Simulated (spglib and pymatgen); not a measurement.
Simulated powder pattern, Cu Kα, λ = 1.54184 Å (kinematic, ideal powder, no thermal factors, no anomalous dispersion; the 14 strongest lines at most, above 1 %, up to 2θ = 90°):

```json
[
 {"2θ (°)": "23.91", "I/Imax (%)": "71"},
 {"2θ (°)": "32.96", "I/Imax (%)": "81"},
 {"2θ (°)": "35.15", "I/Imax (%)": "79"},
 {"2θ (°)": "40.42", "I/Imax (%)": "36"},
 {"2θ (°)": "42.96", "I/Imax (%)": "7.6"},
 {"2θ (°)": "48.95", "I/Imax (%)": "32"},
 {"2θ (°)": "53.68", "I/Imax (%)": "100"},
 {"2θ (°)": "56.66", "I/Imax (%)": "7.9"},
 {"2θ (°)": "61.68", "I/Imax (%)": "26"},
 {"2θ (°)": "63.06", "I/Imax (%)": "45"},
 {"2θ (°)": "71.76", "I/Imax (%)": "14"},
 {"2θ (°)": "74.29", "I/Imax (%)": "8.3"},
 {"2θ (°)": "83.70", "I/Imax (%)": "7.9"},
 {"2θ (°)": "87.40", "I/Imax (%)": "20"}
]
```

Task: Which structure gives this pattern?
A. TiO, P-62m (No. 189), a = b = 4.9891 Å, c = 2.8733 Å, α = β = 90.00°, γ = 120.00°
B. TiO2, I4₁/amd, origin choice 1 (No. 141), a = b = 3.7825 Å, c = 9.6150 Å, α = β = γ = 90.00°
C. TiO2, P4₂/mnm (No. 136), a = b = 4.5998 Å, c = 2.9592 Å, α = β = γ = 90.00°
D. Ti2O3, R-3c, hexagonal axes (No. 167), a = b = 5.1068 Å, c = 13.7770 Å, α = β = 90.00°, γ = 120.00°

Result: D, Ti2O3, R-3c, hexagonal axes (No. 167), a = b = 5.1068 Å, c = 13.7770 Å, α = β = 90.00°, γ = 120.00°

Other candidates: TiO, DFT-relaxed, Materials Project mp-1071163; TiO2, DFT-relaxed, Materials Project mp-2657; TiO2, DFT-relaxed, Materials Project mp-390.

The structure is the DFT-relaxed one (GGA, GGA+U or r2SCAN) of Materials Project entry mp-458. By spglib and pymatgen, symprec 0.01 Å.
